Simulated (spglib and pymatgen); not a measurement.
## Sr$_{3}$MgRhO$_{6}$ structure problem

A powder of Sr₃MgRhO₆ is trigonal.

Simulated powder pattern, Cu Kα1, λ = 1.54056 Å (kinematic, ideal powder, no thermal factors, no anomalous dispersion; the 18 strongest lines at most, above 1 %, up to 2θ = 90°):

```tsv
2θ (°)	I/Imax (%)
19.09	44
30.27	81
31.80	100
32.34	6.6
38.75	20
39.33	19
41.86	24
43.12	22
44.48	48
52.78	17
55.71	15
56.66	14
58.02	21
62.95	9.9
64.56	7.8
66.46	12
72.26	11
88.33	12
```

### Question
Index the lines and give the lattice centring and cell parameters.

### Answer
Centring R, a = 9.739 Å, b = 9.739 Å, c = 11.127 Å, α = 90.00°, β = 90.00°, γ = 120.00°. Lines: 19.09° (0 1 -1 2), 30.27° (1 1 -2 3), 31.80° (3 0 -3 0), 32.34° (1 2 -3 2), 38.75° (0 2 -2 4), 39.33° (1 3 -4 1), 41.86° (3 1 -4 2), 43.12° (2 1 -3 4), 44.48° (2 2 -4 3), 52.78° (1 1 -2 6), 55.71° (1 4 -5 3)+(4 1 -5 3), 56.66° (3 3 -6 0), 58.02° (3 2 -5 4), 62.95° (2 2 -4 6), 64.56° (0 5 -5 4), 66.46° (6 0 -6 0), 72.26° (1 4 -5 6)+(4 1 -5 6), 88.33° (3 5 -8 4)+(7 0 -7 4). The structure behind the pattern has space group R-3c, hexagonal axes (No. 167); the lines alone need not fix it.

Structure: Materials Project mp-16984, relaxed with DFT. (spglib and pymatgen; tolerance 0.01 Å.)
